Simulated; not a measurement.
## Si on Ag(111): change of the work function

Aim: the work function of Ag(111) at several coverages of Si (hcp site), and the dipole that each adsorbate carries.

Calculated with an electronic-structure code; plane-wave DFT, PBE, built-in PAW.

Report form: the programs' logs are mostly left out.

### Step 1. Starting point

The cell holds 4 atoms: 4 Ag. Cell: a = 2.892 Å, b = 2.892 Å, c = 25.084 Å, α = 90.0°, β = 90.0°, γ = 60.0°. Vacuum lies along c.

### Step 2. The clean slab

The bare slab comes first, as the zero from which every change is counted. The two lowest layers are held at bulk places and the upper ones relax. The dipole correction removes the false field that a one-sided slab makes across the periodic vacuum, so each face gets a flat vacuum level of its own.

input.yaml

```yaml
crystal:
  lattice:
    - [2.8920667351, 0.0, 0.0]
    - [1.4460333675, 2.504603262, 0.0]
    - [0.0, 0.0, 25.084087803]
  atoms:
    - { symbol: Ag, position: [0.0, 0.0, 0.3587931947] }
    - { symbol: Ag, position: [0.3333333333, 0.3333333333, 0.4529310649] }
    - { symbol: Ag, position: [0.6666666667, 0.6666666667, 0.5470689351] }
    - { symbol: Ag, position: [0.0, 0.0, 0.6412068053] }
kpoints:
  mp_grid: { grid: [12, 12, 1] }
hamiltonian:
  xc: pbe
scf:
  occupations: { method: fermi_dirac, width: 0.1 }
  convergence: { dr2_threshold: 1.0e-08 }
efield:
  axis: 3
  dipole_correction: true
  ramp_position: 0.97
  ramp_width: 0.06
relax:
  f_tol: 0.02
  max_steps: 60
  constraints: [{ sites: [0, 1] }]
output:
  write_potential: true
  write_density: true
  volumetric_format: npy
```

Started as:

```
$ dft run input.yaml --threads 4 --pin off --max-ram 12288MiB --backend cpu --events-out ev --progress --plain --runs-dir out
```

Wall time 14 s (4 threads of Intel Xeon Platinum 8259CL at 2.50GHz (Skylake/Cascade Lake), shared host); peak memory 0.75 GiB.

Step by step:

```csv
step,energy less that of the first step (eV),largest force component (eV/Å)
1,0.0000,0.1394
2,-0.0033,0.0588
3,-0.0046,0.0035
```

Forces are held to the 6 operations that the run works with; a distortion that breaks them can't arise in this run.

The atoms that moved most (Å):

```csv
atom,dx,dy,dz,length
Ag4,0.000,0.000,0.077,0.077
Ag3,0.000,0.000,0.027,0.027
```

The relaxed structure:

```xyz
4
Lattice="2.8921 0.0000 0.0000 1.4460 2.5046 0.0000 0.0000 0.0000 25.0841" Properties=species:S:1:pos:R:3
Ag    0.0000    0.0000    9.0000
Ag    1.4460    0.8349   11.3614
Ag    2.8921    1.6697   13.7500
Ag    0.0000    0.0000   16.1612
```

Numbers from this step:

| Item | Value |
| --- | --- |
| energy at zero smearing | -30361.5275 eV |
| work function, upper face | 4.469 eV |
| dipole along the normal | -8.00e-4 e·Å |

Running mean over 2.361 Å of the planar mean; the ramp of the sawtooth is left out. Table of electron's electrostatic potential energy less the Fermi level by z:

```csv
z (Å),electron's electrostatic potential energy less the Fermi level (eV)
4,4.45
5,4.44
6,4.38
7,3.48
8,-2.25
9,-5.85
10,-6.03
11,-6.05
12,-5.92
13,-5.89
14,-5.97
15,-5.68
16,-5.86
17,-3.28
18,2.97
19,4.36
20,4.46
21,4.47
22,4.47
```

The relaxation took 3 steps and lowered the energy by 0.0046 eV; the largest force on the free atoms ends at 0.0035 eV/Å.

The work function of the upper face is 4.47 eV.

### Step 3. The covered slab, k-mesh 4×4×1, coverage 0.111 ML

System of this step: Si/Ag(111). The cell holds 37 atoms: 36 Ag and 1 Si. Cell: a = 8.676 Å, b = 8.676 Å, c = 27.268 Å, α = 90.0°, β = 90.0°, γ = 60.0°. Vacuum lies along c.

The clean slab as it ended is repeated in the plane and the adsorbate is set on one face; the cell's size fixes the coverage, and the k-mesh shrinks with it to keep the sampling density about even. Adsorbate and upper layers relax, since the dipole depends on the height.

input.yaml

```yaml
crystal:
  lattice:
    - [8.6762002052, 1.0e-10, 0.0]
    - [4.3381001025, 7.5138097861, 0.0]
    - [0.0, 0.0, 27.2677377182]
  atoms:
    - { symbol: Ag, position: [0.0, 0.0, 0.3300603847] }
    - { symbol: Ag, position: [0.1111111111, 0.1111111111, 0.4166595234] }
    - { symbol: Ag, position: [0.2222222222, 0.2222222222, 0.5042604991] }
    - { symbol: Ag, position: [0.0, 0.0, 0.5926872785] }
    - { symbol: Ag, position: [0.0, 0.3333333333, 0.3300603847] }
    - { symbol: Ag, position: [0.1111111111, 0.4444444444, 0.4166595234] }
    - { symbol: Ag, position: [0.2222222222, 0.5555555556, 0.5042604991] }
    - { symbol: Ag, position: [0.0, 0.3333333333, 0.5926872785] }
    - { symbol: Ag, position: [0.0, 0.6666666667, 0.3300603847] }
    - { symbol: Ag, position: [0.1111111111, 0.7777777778, 0.4166595234] }
    - { symbol: Ag, position: [0.2222222222, 0.8888888889, 0.5042604991] }
    - { symbol: Ag, position: [0.0, 0.6666666667, 0.5926872785] }
    - { symbol: Ag, position: [0.3333333333, 0.0, 0.3300603847] }
    - { symbol: Ag, position: [0.4444444444, 0.1111111111, 0.4166595234] }
    - { symbol: Ag, position: [0.5555555556, 0.2222222222, 0.5042604991] }
    - { symbol: Ag, position: [0.3333333333, 0.0, 0.5926872785] }
    - { symbol: Ag, position: [0.3333333333, 0.3333333333, 0.3300603847] }
    - { symbol: Ag, position: [0.4444444444, 0.4444444444, 0.4166595234] }
    - { symbol: Ag, position: [0.5555555556, 0.5555555556, 0.5042604991] }
    - { symbol: Ag, position: [0.3333333333, 0.3333333333, 0.5926872785] }
    - { symbol: Ag, position: [0.3333333333, 0.6666666667, 0.3300603847] }
    - { symbol: Ag, position: [0.4444444444, 0.7777777778, 0.4166595234] }
    - { symbol: Ag, position: [0.5555555556, 0.8888888889, 0.5042604991] }
    - { symbol: Ag, position: [0.3333333333, 0.6666666667, 0.5926872785] }
    - { symbol: Ag, position: [0.6666666667, 0.0, 0.3300603847] }
    - { symbol: Ag, position: [0.7777777778, 0.1111111111, 0.4166595234] }
    - { symbol: Ag, position: [0.8888888889, 0.2222222222, 0.5042604991] }
    - { symbol: Ag, position: [0.6666666667, 0.0, 0.5926872785] }
    - { symbol: Ag, position: [0.6666666667, 0.3333333333, 0.3300603847] }
    - { symbol: Ag, position: [0.7777777778, 0.4444444444, 0.4166595234] }
    - { symbol: Ag, position: [0.8888888889, 0.5555555556, 0.5042604991] }
    - { symbol: Ag, position: [0.6666666667, 0.3333333333, 0.5926872785] }
    - { symbol: Ag, position: [0.6666666667, 0.6666666667, 0.3300603847] }
    - { symbol: Ag, position: [0.7777777778, 0.7777777778, 0.4166595234] }
    - { symbol: Ag, position: [0.8888888889, 0.8888888889, 0.5042604991] }
    - { symbol: Ag, position: [0.6666666667, 0.6666666667, 0.5926872785] }
    - { symbol: Si, position: [0.2222222222, 0.2222222222, 0.6699396153] }
kpoints:
  mp_grid: { grid: [4, 4, 1] }
hamiltonian:
  xc: pbe
scf:
  occupations: { method: fermi_dirac, width: 0.1 }
  convergence: { dr2_threshold: 1.0e-08 }
efield:
  axis: 3
  dipole_correction: true
  ramp_position: 0.97
  ramp_width: 0.06
relax:
  f_tol: 0.02
  max_steps: 60
  constraints:
    - { sites: [0, 1, 4, 5, 8, 9, 12, 13, 16, 17, 20, 21, 24, 25, 28, 29, 32, 33] }
output:
  bader: true
  write_potential: true
  write_density: true
  volumetric_format: npy
```

It took 6.5 min on 4 threads; peak memory 9.6 GiB; 26 min of CPU time.

The steps of the relaxation:

```csv
step,energy less that of the first step (eV),largest force component (eV/Å)
1,0.0000,1.3526
2,-0.2265,0.4353
3,-0.2510,0.0444
4,-0.2519,0.0166
```

The run keeps the 6 symmetry operations that it works with, so distortions that break them were not tested.

The atoms that moved most (Å):

```csv
atom,dx,dy,dz,length
Si37,0.000,0.000,-0.316,0.316
Ag8,-0.057,0.033,0.029,0.072
Ag16,0.000,-0.065,0.029,0.072
Ag20,0.057,0.033,0.029,0.072
Ag35,0.000,0.000,0.032,0.032
Ag12,0.000,-0.004,0.032,0.032
Ag4,0.003,0.002,0.032,0.032
Ag28,-0.003,0.002,0.032,0.032
```

Final coordinates:

```xyz
37
Lattice="8.6762 0.0000 0.0000 4.3381 7.5138 0.0000 0.0000 0.0000 27.2677" Properties=species:S:1:pos:R:3
Ag    0.0000    0.0000    9.0000
Ag    1.4460    0.8349   11.3614
Ag    2.8921    1.6697   13.7558
Ag    0.0035    0.0020   16.1929
Ag    1.4460    2.5046    9.0000
Ag    2.8921    3.3395   11.3614
Ag    4.3382    4.1731   13.7466
Ag    1.3895    2.5373   16.1904
Ag    2.8921    5.0092    9.0000
Ag    4.3381    5.8441   11.3614
Ag    5.7853    6.6794   13.7466
Ag    2.8921    5.0052   16.1929
Ag    2.8921    0.0000    9.0000
Ag    4.3381    0.8349   11.3614
Ag    5.7831    1.6705   13.7466
Ag    2.8921   -0.0653   16.1904
Ag    4.3381    2.5046    9.0000
Ag    5.7841    3.3395   11.3614
Ag    7.2302    4.1743   13.7539
Ag    4.3946    2.5373   16.1904
Ag    5.7841    5.0092    9.0000
Ag    7.2302    5.8441   11.3614
Ag    8.6751    6.6794   13.7466
Ag    5.7853    5.0085   16.1464
Ag    5.7841    0.0000    9.0000
Ag    7.2302    0.8349   11.3614
Ag    8.6772    1.6705   13.7466
Ag    5.7807    0.0020   16.1929
Ag    7.2302    2.5046    9.0000
Ag    8.6762    3.3395   11.3614
Ag   10.1221    4.1731   13.7466
Ag    7.2302    2.5060   16.1464
Ag    8.6762    5.0092    9.0000
Ag   10.1222    5.8441   11.3614
Ag   11.5683    6.6789   13.7824
Ag    8.6750    5.0085   16.1464
Si    2.8921    1.6697   17.9517
```

Numbers from this step:

```
energy at zero smearing        : -273888.0492 eV
work function, upper face      : 4.636 eV
work function, lower face      : 4.459 eV
dipole along the normal        : -0.06388 e·Å
step between the vacuum levels : 0.1773 eV
```

Running mean over 2.361 Å of the planar mean; the ramp of the sawtooth is left out. The electron's electrostatic potential energy less the Fermi level by z:

```csv
z (Å),electron's electrostatic potential energy less the Fermi level (eV)
3.5,4.46
4.0,4.46
4.5,4.46
5.0,4.45
5.5,4.44
6.0,4.38
6.5,4.20
7.0,3.49
7.5,1.21
8.0,-2.23
8.5,-4.93
9.0,-5.84
9.5,-5.99
10.0,-6.02
10.5,-6.05
11.0,-6.06
11.5,-6.03
12.0,-5.91
12.5,-5.82
13.0,-5.86
13.5,-5.96
14.0,-5.93
14.5,-5.71
15.0,-5.60
15.5,-5.74
16.0,-5.94
16.5,-5.75
17.0,-4.09
17.5,-0.959
18.0,1.85
18.5,3.11
19.0,3.74
19.5,4.25
20.0,4.52
20.5,4.60
21.0,4.63
21.5,4.63
22.0,4.64
22.5,4.64
23.0,4.64
23.5,4.64
24.0,4.64
```

The relaxation took 4 steps and lowered the energy by 0.25 eV; the largest force on the free atoms ends at 0.017 eV/Å.

The covered face has 4.64 eV, +0.17 eV against the clean one; the bare back face has moved by +0.01 eV, a measure of how thin the slab is.

### Step 4. The covered slab, k-mesh 6×6×1, coverage 0.25 ML

System of this step: Si/Ag(111). The cell holds 17 atoms: 16 Ag and 1 Si. Its edges and angles: a = 5.784 Å, b = 5.784 Å, c = 27.268 Å, α = 90.0°, β = 90.0°, γ = 60.0°. Vacuum lies along c.

Another coverage, to see how the dipoles act on each other as their distance changes.

input.yaml

```yaml
crystal:
  lattice:
    - [5.7841334702, 1.0e-10, 0.0]
    - [2.892066735, 5.0092065241, 0.0]
    - [0.0, 0.0, 27.2677377182]
  atoms:
    - { symbol: Ag, position: [0.0, 0.0, 0.3300603847] }
    - { symbol: Ag, position: [0.1666666667, 0.1666666667, 0.4166595234] }
    - { symbol: Ag, position: [0.3333333333, 0.3333333333, 0.5042604991] }
    - { symbol: Ag, position: [0.0, 0.0, 0.5926872785] }
    - { symbol: Ag, position: [0.0, 0.5, 0.3300603847] }
    - { symbol: Ag, position: [0.1666666667, 0.6666666667, 0.4166595234] }
    - { symbol: Ag, position: [0.3333333333, 0.8333333333, 0.5042604991] }
    - { symbol: Ag, position: [0.0, 0.5, 0.5926872785] }
    - { symbol: Ag, position: [0.5, 0.0, 0.3300603847] }
    - { symbol: Ag, position: [0.6666666667, 0.1666666667, 0.4166595234] }
    - { symbol: Ag, position: [0.8333333333, 0.3333333333, 0.5042604991] }
    - { symbol: Ag, position: [0.5, 0.0, 0.5926872785] }
    - { symbol: Ag, position: [0.5, 0.5, 0.3300603847] }
    - { symbol: Ag, position: [0.6666666667, 0.6666666667, 0.4166595234] }
    - { symbol: Ag, position: [0.8333333333, 0.8333333333, 0.5042604991] }
    - { symbol: Ag, position: [0.5, 0.5, 0.5926872785] }
    - { symbol: Si, position: [0.3333333333, 0.3333333333, 0.6699396153] }
kpoints:
  mp_grid: { grid: [6, 6, 1] }
hamiltonian:
  xc: pbe
scf:
  occupations: { method: fermi_dirac, width: 0.1 }
  convergence: { dr2_threshold: 1.0e-08 }
efield:
  axis: 3
  dipole_correction: true
  ramp_position: 0.97
  ramp_width: 0.06
relax:
  f_tol: 0.02
  max_steps: 60
  constraints: [{ sites: [0, 1, 4, 5, 8, 9, 12, 13] }]
output:
  bader: true
  dos: { projected: true, e_range: [-8, 4] }
  write_potential: true
  write_density: true
  volumetric_format: npy
  elf: true
```

It took 2.4 min on 4 threads; peak memory 3.6 GiB.

The steps of the relaxation:

```csv
step,energy less that of the first step (eV),largest force component (eV/Å)
1,0.0000,1.3985
2,-0.2422,0.5049
3,-0.2754,0.0864
4,-0.2793,0.0273
5,-0.2798,0.0092
```

Forces are held to the 6 operations that the run works with; a distortion that breaks them can't arise in this run.

The atoms that moved most (Å):

```csv
atom,dx,dy,dz,length
Si17,0.000,0.000,-0.327,0.327
Ag4,0.000,0.000,0.207,0.207
Ag8,-0.035,0.020,0.004,0.041
Ag12,0.000,-0.041,0.004,0.041
Ag16,0.035,0.020,0.004,0.041
Ag15,0.005,0.003,0.018,0.019
Ag7,-0.005,0.003,0.018,0.019
Ag11,0.000,-0.006,0.018,0.019
```

Final coordinates:

```xyz
17
Lattice="5.7841 0.0000 0.0000 2.8921 5.0092 0.0000 0.0000 0.0000 27.2677" Properties=species:S:1:pos:R:3
Ag    0.0000    0.0000    9.0000
Ag    1.4460    0.8349   11.3614
Ag    2.8921    1.6697   13.7456
Ag    0.0000    0.0000   16.3679
Ag    1.4460    2.5046    9.0000
Ag    2.8921    3.3395   11.3614
Ag    4.3329    4.1774   13.7682
Ag    1.4107    2.5250   16.1654
Ag    2.8921    0.0000    9.0000
Ag    4.3381    0.8349   11.3614
Ag    5.7841    1.6637   13.7682
Ag    2.8921   -0.0408   16.1654
Ag    4.3381    2.5046    9.0000
Ag    5.7841    3.3395   11.3614
Ag    7.2354    4.1774   13.7682
Ag    4.3734    2.5250   16.1654
Si    2.8921    1.6697   17.9402
```

This step gave:

| Quantity | Value |
| --- | --- |
| energy at zero smearing | -122080.4475 eV |
| work function, upper face | 4.805 eV |
| work function, lower face | 4.531 eV |
| dipole along the normal | -0.04389 e·Å |
| step between the vacuum levels | 0.2741 eV |

The density of states has structure finer than the step of the table below, so its rows give means over 0.5 eV, whole bins alone (the curve runs from -8 to 1.98 eV). Peaks (eV: height): -5.02: 77.5, -4.84: 88.4, -4.69: 76.0, -4.57: 83.6, -4.42: 78.5, -3.10: 81.0, -3.04: 81.5.

Density of states against energy, zero at the Fermi level; means over each step:

energy (eV), density of states (states/eV a cell) and a bar:
```
     -7.5        0.0 
     -7.0        1.0 #
     -6.5        1.8 #
     -6.0       27.8 ###############
     -5.5       50.7 ###########################
     -5.0       44.4 #######################
     -4.5       57.1 ##############################
     -4.0       43.9 #######################
     -3.5       54.2 #############################
     -3.0       50.0 ##########################
     -2.5        4.2 ##
     -2.0        4.2 ##
     -1.5        3.8 ##
     -1.0        4.7 ##
     -0.5        4.9 ###
      0.0        7.8 ####
      0.5        4.2 ##
      1.0        5.9 ###
      1.5        5.3 ###
```

Projected DOS per atom over height of the atomic layer and energy from the Fermi level. Layers: Ag4 Ag4 Ag4 Ag4 Si from below.

Ten even steps from '0' (0.00 states/eV) to '9' (4.09 states/eV), each cell a mean:
```
00002
00001
00002
00001
00004
00002
00002
00001
00001
00000
33310
98870
96881
85670
89890
55660
68670
27530
00000
00000
00000
00000
```
Columns: height of the atomic layer (Å) from 9 to 17.9 (not evenly spaced); rows upwards: energy from the Fermi level (eV) from -7.96 to 1.95.

ELF in the ca plane at fractional y = 0.332, with atoms of Ag and Si within 0.2 Å of it. It is the smooth field of the valence electrons, not physical close to the nuclei.

Ten even steps from '0' (0.00) to '9' (0.96), each cell a mean:
```
21111121111245421112211111000000000000000000
11111111112467642122211110000000000000000000
11111111112478642122211100000000000000000000
11111111112356531111111110000000000000000000
22111222211233321122221221110000000000000000
32211233211111111123322234443210000000000000
32211233211111111123323467776531000000000000
22111222111233321122224678998753100000000000
11111111112356531111235557999874200000000000
11111111212478641112245357999974200000000000
11111111112467631111245447999974200000000000
21111122111345421111235668999863100000000000
32111233211122211122223678888642100000000000
33211233211111111123322355665321000000000000
32111233211122211123322222221100000000000000
```
Columns run along c (16.0 Å, from fractional 0.34 to 0.92 of the cell), rows up along a (5.8 Å). Atoms in or near the plane, at fractional coordinates: Ag at (0.50, 0.33), Ag at (0.50, 0.83), Si at (0.66, 0.33).

Valence density in the ca plane at fractional y = 0.332, with atoms of Ag and Si within 0.2 Å of it. It is the smooth field of the valence electrons, not physical close to the nuclei.

Ten steps, logarithmic in the rise over the least value, from '0' (0 e/Å³) to '9' (18 e/Å³), each cell a mean:
```
22111122111366531112211000000000000000000000
11101111112689852111110000000000000000000000
11100111113699852111110000000000000000000000
11111111112578742111110000000000000000000000
32111233211245421123321000000000000000000000
43212344311112111134431100000000000000000000
43212344211112111134432111100000000000000000
32111233211245421122222222110000000000000000
11111111112578741111222212210000000000000000
11100111113699852111122101221000000000000000
11101111112689852111122211211000000000000000
22111222112366531112222222210000000000000000
43211344211123211123322211100000000000000000
43212354311111111134431110000000000000000000
43211343211123211123321000000000000000000000
```
Columns run along c (16.0 Å, from fractional 0.34 to 0.92 of the cell), rows up along a (5.8 Å). Atoms in or near the plane, at fractional coordinates: Ag at (0.50, 0.33), Ag at (0.50, 0.83), Si at (0.66, 0.33).

Electrostatic potential energy in the ca plane at fractional y = 0.332, with atoms of Ag and Si within 0.2 Å of it. With pseudopotentials it is smooth inside the atoms' cores, unlike the true potential.

Values in eV, 8 rows by 16 columns, each cell a mean:
```
  3   5   2   3 -22 -15   4   3   7   8   8   8   8   8   8   8
  5   6   4   2 -28 -20   4   5   7   8   8   8   8   8   8   8
 -3   3  -6   3  -6  -2   1  -4   6   7   8   8   8   8   8   8
 -7   2 -10   3   1   3   0  -7   1   3   7   8   8   8   8   8
  3   5   2   3 -22 -14   4   2 -18 -19   6   8   8   8   8   8
  5   6   4   2 -28 -20   5   3 -24 -25   5   8   8   8   8   8
 -3   3  -6   3  -6  -2   2  -3  -4  -3   7   8   8   8   8   8
 -7   2 -11   3   1   3   0  -8   5   7   8   8   8   8   8   8
```
Columns run along c (16.0 Å, from fractional 0.34 to 0.92 of the cell; values clipped at the 3rd and 97th percentile), rows up along a (5.8 Å). Atoms in or near the plane, at fractional coordinates: Ag at (0.50, 0.33), Ag at (0.50, 0.83), Si at (0.66, 0.33).

The relaxation took 5 steps and lowered the energy by 0.28 eV; the largest force on the free atoms ends at 0.0092 eV/Å.

By hand: a sheet of dipoles makes a step −p/(ε₀A) in the electron's potential. With e/ε₀ = 180.95 V·Å, p = -0.04389 e·Å and A = 28.97 Å², that is −180.95 × (-0.04389) / 28.97 = +0.274 eV, and the two vacuum levels of the run differ by +0.274 eV.

The covered face has 4.80 eV, +0.34 eV against the clean one; the bare back face has moved by +0.08 eV, a measure of how thin the slab is.

### Step 5. Adsorbate added, k-mesh 6×6×1, coverage 0.5 ML

System of this step: Si/Ag(111). The cell holds 18 atoms: 16 Ag and 2 Si. Cell: a = 5.784 Å, b = 5.784 Å, c = 27.268 Å, α = 90.0°, β = 90.0°, γ = 60.0°. Vacuum lies along c.

input.yaml, as its differences from that of step 4:

```diff
@@ -23,2 +23,3 @@
     - { symbol: Si, position: [0.3333333333, 0.3333333333, 0.6699396153] }
+    - { symbol: Si, position: [0.8333333333, 0.3333333333, 0.6699396153] }
 kpoints:
@@ -45,2 +46 @@
   volumetric_format: npy
-  elf: true
```

The job ended after 4.4 min (4 threads; peak memory 4.1 GiB).

Relaxation path:

```csv
step,energy less that of the first step (eV),largest force component (eV/Å)
1,0.0000,0.4207
2,-0.0751,0.1956
3,-0.0835,0.0393
4,-0.0847,0.0081
5,-0.0851,0.0090
```

Forces are held to the 4 operations that the run works with; a distortion that breaks them can't arise in this run.

The atoms that moved most (Å):

```csv
atom,dx,dy,dz,length
Ag4,0.000,-0.014,0.140,0.140
Ag12,0.000,-0.014,0.140,0.140
Si18,0.000,0.073,-0.083,0.111
Si17,0.000,0.073,-0.083,0.111
Ag16,0.000,0.042,-0.020,0.046
Ag8,0.000,0.042,-0.020,0.046
Ag15,0.000,0.016,0.027,0.031
Ag7,0.000,0.016,0.027,0.031
```

Final coordinates:

```xyz
18
Lattice="5.7841 0.0000 0.0000 2.8921 5.0092 0.0000 0.0000 0.0000 27.2677" Properties=species:S:1:pos:R:3
Ag    0.0000    0.0000    9.0000
Ag    1.4460    0.8349   11.3614
Ag    2.8921    1.6729   13.7514
Ag    0.0000   -0.0138   16.3010
Ag    1.4460    2.5046    9.0000
Ag    2.8921    3.3395   11.3614
Ag    4.3381    4.1901   13.7769
Ag    1.4460    2.5464   16.1414
Ag    2.8921    0.0000    9.0000
Ag    4.3381    0.8349   11.3614
Ag    5.7841    1.6729   13.7514
Ag    2.8921   -0.0138   16.3010
Ag    4.3381    2.5046    9.0000
Ag    5.7841    3.3395   11.3614
Ag    7.2302    4.1901   13.7769
Ag    4.3381    2.5464   16.1414
Si    2.8921    1.7426   18.1844
Si    5.7841    1.7426   18.1844
```

The relaxation took 5 steps and lowered the energy by 0.085 eV; the largest force on the free atoms ends at 0.0090 eV/Å.

The covered face has 4.84 eV, +0.37 eV against the clean one; the bare back face has moved by -0.02 eV, a measure of how thin the slab is.

[end of part 1 of 2]

[Logs are printed without paths, hosts, clocks, repeated set-up lines and the standing remarks that a program may print on its own settings, such as how far it seeks lower states.]

[Hosts, paths, dates, database ids (printed as entryN), source tags and the programs' standing remarks are cut or masked in the printed files.]

[Maps of the electrostatic potential energy from the program leave out the sawtooth potential of an applied field or a dipole correction, so their vacuum need not be flat; planar profiles and work functions include it.]

[The density of states shown here was stored with 400 of the rows of the run's finer table, so its peaks can read low, often by over a quarter, or be missed, and its means over a window can be off by a tenth or more.]
